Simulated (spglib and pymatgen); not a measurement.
```cif
data_O12Re4Sc2
_chemical_formula_sum 'Sc2 Re4 O12'
_space_group_name_H-M_alt 'P21/c'
_space_group_IT_number 14
_space_group_name_Hall '-P 2ybc'
_cell_length_a 7.51398
_cell_length_b 4.83390
_cell_length_c 5.63754
_cell_angle_alpha 90.000
_cell_angle_beta 97.863
_cell_angle_gamma 90.000
loop_
_atom_site_label
_atom_site_type_symbol
_atom_site_symmetry_multiplicity
_atom_site_Wyckoff_symbol
_atom_site_fract_x
_atom_site_fract_y
_atom_site_fract_z
_atom_site_occupancy
Sc1 Sc 2 d 0.50000 0.00000 0.50000 1
Re1 Re 4 e 0.14966 0.00910 0.12818 1
O1 O 4 e 0.61755 0.32445 0.32591 1
O2 O 4 e 0.07023 0.73201 0.34145 1
O3 O 4 e 0.24696 0.21656 0.42197 1
```

Task: Do the factor-group analysis of the Γ-point phonons.

Result: Point group 2/m, 18 atoms in the primitive cell, 54 modes. Γ = 12Ag + 12Bg + 15Au + 15Bu. Acoustic: Au + 2Bu. IR active: 14Au + 13Bu. Raman active: 12Ag + 12Bg. Silent: none. (Labels as in phonopy's character tables, standard setting.)

Coordinates from mp-558610 of the Materials Project (computed, not measured). (spglib and pymatgen; tolerance 0.01 Å.)
